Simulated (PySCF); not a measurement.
Gas-phase reaction: 2 SiH₄ + 2 N = HSiNH₂ + H₃SiNH₂

Energies from PySCF (xtb for GFN2), thermal terms from the rigid-rotor harmonic-oscillator model, ideal gas at 1 bar. † marks an energy on the PBE0/def2-TZVP geometry and frequencies; other levels use their own. MP2 freezes the core. Open shells (unrestricted): N (multiplicity 4); the rest are closed-shell singlets. GFN2 has no spin-polarisation term. HSiNH₂, H₃SiNH₂: computed as isolated molecules; such fragments, hydroxides, amides, oligomers or adducts are transient or little studied in the gas. MP2 isn't extrapolated to the basis-set limit.

r2SCAN/def2-TZVP† gives ΔH°(298 K) = -912 kJ.

Q: What do GFN2-xTB, MP2/def2-TZVPP†, ωB97M-V/def2-TZVP† give?

A: GFN2-xTB: -1540 kJ; MP2/def2-TZVPP†: -931 kJ; ωB97M-V/def2-TZVP†: -957 kJ. For scale, ΔH°(298 K) is -912 kJ at this level, -957 kJ at ωB97M-V/def2-TZVP†, and runs from -1540 to -344 kJ over the 20 levels computed.
